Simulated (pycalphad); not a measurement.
All values are pycalphad results on the COST 507 light-alloy database (1999) (1 atm), not direct measurements. The data set is of 1999 and partly superseded. Phase fractions are per mole of atoms.

Question: Give the equilibrium state of W-82.7Al (at.%) at 1200 K.

Answer: AL4W, fraction 0.862, with 80.0 Al at.%; liquid, fraction 0.138, with 99.61 Al at.%.

Question: Give the equilibrium state of W-82.7Al (at.%) at 800 K.

Answer: AL5W, fraction 0.810, with 83.3 Al at.%; AL4W, fraction 0.190, with 80.0 Al at.%.

Database names, with the compositions (at.%) that they take in these runs: AL4W: Al 80 W 20; AL5W: Al 83 W 17.
